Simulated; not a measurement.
**Habitual settings against a tight run: MnAu (P1, 2 atoms in the cell)**

Self-consistent single point.

```yaml
crystal:
  lattice:
    - [3.18872, 0.00000, 0.00000]
    - [0.00000, 3.18872, 0.00000]
    - [0.00000, 0.00000, 3.30986]
  atoms:
    - { symbol: Mn, position: [0.49453, 0.48872, 0.49821], spin: 4.0 }
    - { symbol: Au, position: [0.00547, 0.01128, 0.00179] }
```
(The spins are starting values, not results.)

Method of the run: PBEsol, default PAW files made with PBE (plane waves).

Base settings: basis.ecutwfc = 420 eV; kpoints.mp_grid.grid = 7 7 7; hamiltonian.xc = pbesol; hamiltonian.pseudopotentials = {kind: paw} (the program's default PAW files); magnetization.spin_polarized = true; scf.occupations.method = cold; scf.occupations.width = 0.136 eV.

Tight run (finer mesh or higher cutoff; not a proven limit): basis.ecutwfc: 420 eV → 590 eV; kpoints.mp_grid.grid: 7 7 7 → 10 10 10; scf.convergence.dr2_threshold: default (1e-07 eV) → 1e-09 eV. It gave Fermi level (on the code's own zero) 16.87 eV; pressure -7.14 GPa; largest force (vector length) 0.279 eV/Å; size of the cell's spin moment 4.19 μB.

Quick runs, as changes from the base:
- A: the base itself
- B: basis.ecutwfc: 420 eV → 210 eV; kpoints.mp_grid.grid: 7 7 7 → 8 8 8; scf.convergence.dr2_threshold: default (1e-07 eV) → 0.0001 eV
- C: basis.ecutwfc: 420 eV → 250 eV; kpoints.mp_grid.grid: 7 7 7 → 1 1 1; scf.occupations.method: cold → methfessel_paxton; scf.convergence.dr2_threshold: default (1e-07 eV) → 0.0001 eV
- D: basis.ecutwfc: 420 eV → 335 eV; kpoints.mp_grid.grid: 7 7 7 → 6 6 6; scf.occupations.method: cold → gaussian; scf.occupations.width: 0.136 eV → 0.5 eV

Energies are extrapolated to zero smearing width, which holds to low order in the width alone.

The count of work is k-points × plane waves × bands × iterations; it is no time. 

Pressures in the table are the program's without its Pulay estimate, at a fixed set of plane waves; the tight run's value above holds the estimate.

The starting cell comes from a database of computed structures (which also holds hypothetical and non-ambient phases and stackings), without a prior relaxation at this level. Its atoms were displaced at random from the sites of space group no. 123. With one magnetic atom in the cell only a parallel order is possible. In the base run, with a pressure of about -7 GPa the cell is away from its equilibrium volume at this level.

```csv
run,energy less tight (meV/atom),pressure less tight (GPa),largest miss in a force vector (eV/Å),size of the net moment less tight (μB/atom),count of work / tight
A,-1.1,0.40,0.010,0.05,0.21
B,6349.7,-308.62,0.103,0.03,0.095
C,-584.0,-102.15,0.884,-0.10,0.00047
D,20.4,-3.11,0.010,-0.05,0.076
```

Among the runs at the tight run's level, the energy misses run from 1.1 to 6349.7 meV/atom.

Left out of this page: 2 runs of the series outside the window shown, repeating another row's setting, or not comparable.

Keys are those of the program.
